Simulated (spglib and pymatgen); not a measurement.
Space group Pnnm (No. 58); a = 5.149 Å, b = 5.338 Å, c = 2.756 Å, α = 90.00°, β = 90.00°, γ = 90.00°

```tsv
atom	site	symmetry	x	y	z
Li	2c	..2/m	0.0000	0.5000	0.0000
Cu	2b	..2/m	0.0000	0.0000	0.5000
O	4g	..m	0.8036	0.1436	0.0000
```

Task: Describe the stacking of atomic layers parallel to (110) and the surface mesh of an ideal cut.

Result: Surface mesh 2.756 Å × 7.417 Å, angle 90.0°, area 20.44 Å². The stacking repeats (up to a lateral shift) every 3.706 Å. Layers (atoms within 0.1 Å grouped), per mesh:

| layer | height (Å) | atoms | gap to next (Å) |
|---|---|---|---|
| 1 | 0.00 | O | 0.20 |
| 2 | 0.20 | Cu2 | 0.20 |
| 3 | 0.39 | O | 1.06 |
| 4 | 1.46 | O | 0.59 |
| 5 | 2.05 | Li2 | 0.59 |
| 6 | 2.64 | O | 1.06 |

Structure: Materials Project mp-996987, relaxed with DFT. Worked out with spglib and pymatgen to 0.01 Å.
